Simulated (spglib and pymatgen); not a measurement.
Simulated powder pattern, Cu Kα1, λ = 1.54056 Å (kinematic, ideal powder, no thermal factors, no anomalous dispersion; the 14 strongest lines at most, above 1 %, up to 2θ = 90°):

```
2θ (°)  I/Imax (%)
------  ----------
21.95           22
25.40           11
33.82          100
40.69           51
42.77          9.0
44.77           14
46.70          9.7
50.40           17
58.90           11
63.64           10
65.17           12
68.19           11
69.67           13
71.14          9.0
```

Problem. Which structure gives this pattern?
A) ErAl7Au3, R-3c, hexagonal axes (No. 167), a = b = 8.0270 Å, c = 20.9070 Å, α = β = 90.00°, γ = 120.00°
B) ErSbO4, P-1 (No. 2), a = 5.2974 Å, b = 7.4306 Å, c = 7.5466 Å, α = 81.38°, β = 88.07°, γ = 89.65°
C) La3Sb4Au3, I-43d (No. 220), a = b = c = 10.2032 Å, α = β = γ = 90.00°
D) Er3Sb4Au3, I-43d (No. 220), a = b = c = 9.9089 Å, α = β = γ = 90.00°

Solution. D, Er3Sb4Au3, I-43d (No. 220), a = b = c = 9.9089 Å, α = β = γ = 90.00°

Other candidates: La3Sb4Au3, DFT-relaxed, Materials Project mp-1190030; ErSbO4, DFT-relaxed, Materials Project mp-1213308; ErAl7Au3, DFT-relaxed, Materials Project mp-16624.

Structure: Materials Project mp-1105695, relaxed with DFT. (spglib and pymatgen; tolerance 0.01 Å.)
